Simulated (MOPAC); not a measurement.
A run for MOPAC: AM1 on SiGe+, 2S+1 = 4, a spin state set in the input, which need not be the lowest, a point of a bond scan (R = 2.236 Å). Charge +1.

```
AM1 1SCF PRECISE CHARGE=1 UHF MS=1.5 THREADS=1
GeSi

Si     0.00000000 1     0.00000000 1     0.00000000 1
Ge     0.00000000 1     0.00000000 1     2.23600300 1
```

Program output:

```
*******************************************************************************
 **                                                                           **
 **                              MOPAC v23.2.5                                **
 **                                                                           **
 *******************************************************************************
 ** MOPAC's Digital Object Identifier: https://doi.org/10.5281/zenodo.6511958 **
 **                                                                           **
 ** Please cite the open-source release paper for use of this MOPAC version:  **
 ** J. E. Moussa and J. J. P. Stewart (2026)                                  **
 ** MOPAC: An open-source semiempirical molecular orbital program             **
 ** J. Open Source Softw., 11(119), 8025, https://doi.org/10.21105/joss.08025 **
 *******************************************************************************

                              AM1 CALCULATION RESULTS

 *******************************************************************************
 *  AM1        - The AM1 Hamiltonian to be used
 *  UHF        - UNRESTRICTED HARTREE-FOCK CALCULATION
 *
 *
 *
 *                 CHARGE ON SYSTEM = +1
 *
 *
 *
 *  MS=        - IN MECI, MAGNETIC COMPONENT OF SPIN =  1.5
 *  PRECISE    - TIGHTER CRITERIA TO BE USED
 *  1SCF       - DO 1 SCF AND THEN STOP
 *  THREADS=1  - MULTI-THREADING NOT USED
 *  T=         - A TIME OF 172800.0 SECONDS REQUESTED
 *  DUMP=N     - RESTART FILE WRITTEN EVERY 7200.0 SECONDS REQUESTED
 *******************************************************************************
AM1 1SCF PRECISE CHARGE=1 UHF MS=1.5 THREADS=1
 GeSi

   ATOM   CHEMICAL          X               Y               Z
  NUMBER   SYMBOL      (ANGSTROMS)     (ANGSTROMS)     (ANGSTROMS)

     1      Si          0.00000000  *   0.00000000  *   0.00000000  *
     2      Ge          0.00000000  *   0.00000000  *   2.23600300  *



          CARTESIAN COORDINATES

    NO.       ATOM           X           Y           Z

     1        Si          0.0000      0.0000      0.0000
     2        Ge          0.0000      0.0000      2.2360

 Si: (AM1): M.J.S.DEWAR, C. JIE, ORGANOMETALLICS, 6, 1486-1490 (1987).
 Ge: (AM1): M.J.S.Dewar and C.Jie, Organometallics, 8, 1544, (1989)

           Empirical Formula: Si Ge  =     2 atoms



      MOLECULAR POINT GROUP   :   C*v


          UHF CALCULATION, NO. OF ALPHA ELECTRONS =    5
                           NO. OF BETA  ELECTRONS =    2

 -------------------------------------------------------------------------------
 AM1 1SCF PRECISE CHARGE=1 UHF MS=1.5 THREADS=1
 GeSi



     1SCF WAS SPECIFIED, SO BFGS WAS NOT USED
     SCF FIELD WAS ACHIEVED


                              AM1 CALCULATION
                                                       MOPAC v23.2.5 Linux




          FINAL HEAT OF FORMATION =        303.70434 KCAL/MOL =    1270.69895 KJ/MOL


          COSMO AREA              =        109.79 SQUARE ANGSTROMS
          COSMO VOLUME            =        102.21 CUBIC ANGSTROMS

          IONIZATION POTENTIAL    =         14.231046 EV
          ALPHA SOMO LUMO (EV)    =        -14.702 -8.261
          BETA  SOMO LUMO (EV)    =        -14.231 -8.201
          NO. OF ALPHA ELECTRONS  =          5
          NO. OF BETA  ELECTRONS  =          2
          MOLECULAR WEIGHT        =        100.6755         POINT GROUP:  C*v

          MOLECULAR DIMENSIONS (Angstroms)

            Atom       Atom       Distance
           Ge     2   Si     1     2.23600
           Ge     2   Si     1     0.00000
           Si     1   Ge     2     0.00000


          SCF CALCULATIONS        =          1





   ATOM   CHEMICAL          X               Y               Z
  NUMBER   SYMBOL      (ANGSTROMS)     (ANGSTROMS)     (ANGSTROMS)

     1      Si          0.00000000  *   0.00000000  *   0.00000000  *
     2      Ge          0.00000000  *   0.00000000  *   2.23600300  *

                             CARTESIAN COORDINATES

   1   Si        0.000000000     0.000000000     0.000000000
   2   Ge        0.000000000     0.000000000     2.236003000


           Empirical Formula: Si Ge  =     2 atoms



      MOLECULAR POINT GROUP   :   C*v


          ALPHA EIGENVALUES
 -20.23705 -16.17766 -15.41663 -14.74394 -14.70175  -8.26057  -7.85615  -6.80578


           BETA EIGENVALUES
 -18.82688 -14.23105  -8.20112  -7.38469  -6.24308  -5.84146  -5.82765  -4.65154


              NET ATOMIC CHARGES AND DIPOLE CONTRIBUTIONS

  ATOM NO.   TYPE          CHARGE      No. of ELECS.   s-Pop       p-Pop
    1         Si           0.274021        3.7260     1.03246     2.69352
    2         Ge           0.725979        3.2740     1.30057     1.97345
 DIPOLE           X         Y         Z       TOTAL
 POINT-CHG.     0.000     0.000     0.053     0.053
 HYBRID         0.000     0.000     0.478     0.478
 SUM            0.000     0.000     0.531     0.531


          ATOMIC ORBITAL ELECTRON POPULATIONS

     Atom    s        px        py        pz
    1 Si   1.03246   0.95717   0.90362   0.83273
    2 Ge   1.30057   1.04283   0.09638   0.83424


                    (SZ)    =    1.500000
                    (S**2)  =    4.698014


          ATOMIC ORBITAL SPIN POPULATIONS

    Atom   Total    s     px     py     pz
         Atomic
    1 Si  3.1474  0.766  0.921  0.904  0.557
    2 Ge -0.1474  0.248 -0.921  0.096  0.429

 **********************
 *                    *
 * JOB ENDED NORMALLY *
 *                    *
 **********************




 == MOPAC DONE ==
```

The run finished. Its determinant has ⟨S²⟩ = 4.70, a mixture of spin states.

Cost: roughly 0.03 core-seconds.
